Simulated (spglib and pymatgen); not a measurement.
# LiMnO$_{2}$ structure problem

```cif
data_Li8Mn8O16
_chemical_formula_sum 'Li8 Mn8 O16'
_space_group_name_H-M_alt 'I41/amd :1'
_space_group_IT_number 141
_space_group_name_Hall 'I 4bw 2bw -1bw'
_cell_length_a 5.64587
_cell_length_b 5.64587
_cell_length_c 9.21932
_cell_angle_alpha 90.000
_cell_angle_beta 90.000
_cell_angle_gamma 90.000
loop_
_atom_site_label
_atom_site_type_symbol
_atom_site_symmetry_multiplicity
_atom_site_Wyckoff_symbol
_atom_site_fract_x
_atom_site_fract_y
_atom_site_fract_z
_atom_site_occupancy
Li1 Li 8 d 0.25000 0.00000 0.37500 1
Mn1 Mn 8 c 0.00000 0.25000 0.12500 1
O1 O 16 h 0.23138 0.00000 0.12724 1
```

Problem. List the strongest reflections for neutron radiation (λ = 1.5401 Å).

Solution. Simulated powder pattern, neutron, λ = 1.5401 Å (kinematic, ideal powder, no thermal factors, coherent scattering alone; the 30 strongest lines at most, above 1 %, up to 2θ = 90°):

| 2θ (°) | I/Imax (%) | hkl |
|---|---|---|
| 36.87 | 2.0 | (211) |
| 37.31 | 100 | (202) |
| 39.04 | 2.8 | (004) |
| 45.38 | 3.9 | (220) |
| 49.37 | 1.9 | (301) |
| 57.35 | 1.2 | (303) |
| 61.37 | 4.7 | (224) |
| 62.28 | 1.1 | (215) |
| 66.13 | 1.9 | (400)+(314) |
| 69.58 | 36 | (206)+(402) |
| 71.56 | 1.3 | (305) |
| 78.46 | 58 | (422) |
| 79.54 | 3.0 | (404) |
| 86.79 | 2.2 | (431)+(501) |

Coordinates from mp-556415 of the Materials Project (computed, not measured). (spglib and pymatgen; tolerance 0.01 Å.)
